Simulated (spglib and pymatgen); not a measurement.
BaCuSF in P4/nmm

```cif
data_Ba2Cu2F2S2
_chemical_formula_sum 'Ba2 Cu2 S2 F2'
_space_group_name_H-M_alt 'P4/nmm :1'
_space_group_IT_number 129
_space_group_name_Hall 'P 4ab 2ab -1ab'
_cell_length_a 4.12993
_cell_length_b 4.12993
_cell_length_c 9.10647
_cell_angle_alpha 90.000
_cell_angle_beta 90.000
_cell_angle_gamma 90.000
loop_
_space_group_symop_operation_xyz
  'x, y, z'
  '-y+1/2, x+1/2, z'
  '-x, -y, z'
  'y+1/2, -x+1/2, z'
  'x+1/2, -y+1/2, -z'
  '-y, -x, -z'
  '-x+1/2, y+1/2, -z'
  'y, x, -z'
  '-x+1/2, -y+1/2, -z'
  'y, -x, -z'
  'x+1/2, y+1/2, -z'
  '-y, x, -z'
  '-x, y, z'
  'y+1/2, x+1/2, z'
  'x, -y, z'
  '-y+1/2, -x+1/2, z'
loop_
_atom_site_label
_atom_site_type_symbol
_atom_site_symmetry_multiplicity
_atom_site_Wyckoff_symbol
_atom_site_fract_x
_atom_site_fract_y
_atom_site_fract_z
_atom_site_occupancy
Ba1 Ba 2 c 0.50000 0.00000 0.18010 1
Cu1 Cu 2 b 0.50000 0.50000 0.50000 1
S1 S 2 c 0.00000 0.50000 0.35651 1
F1 F 2 a 0.00000 0.00000 0.00000 1
```

Task: Do the factor-group analysis of the Γ-point phonons.

Result: Point group 4/mmm, 8 atoms in the primitive cell, 24 modes. Γ = 2A1g + 2B1g + 4Eg + 4A2u + 4Eu. Acoustic: A2u + Eu. IR active: 3A2u + 3Eu. Raman active: 2A1g + 2B1g + 4Eg. Silent: none. (Labels as in phonopy's character tables, standard setting.)

Task: Can this crystal be polar, piezoelectric or chiral, and how many independent tensor components has it?

Result: 
```
Item                                                                                    Value
------------------------  -------------------------------------------------------------------
Point group                                                                             4/mmm
Centre of inversion                                                                       yes
Chiral (Sohncke) group                                                                     no
Spontaneous polarisation                                                            forbidden
Dielectric tensor                                       2 independent; non-zero ε11, ε22, ε33
Piezoelectric tensor                                                                 all zero
Elastic tensor            6 independent; non-zero C11, C12, C13, C22, C23, C33, C44, C55, C66
```

(Cartesian frame: a along x, b in the xy plane; Voigt indices.)

Coordinates from mp-1080650 of the Materials Project (computed, not measured). Analysis: spglib and pymatgen, 0.01 Å.
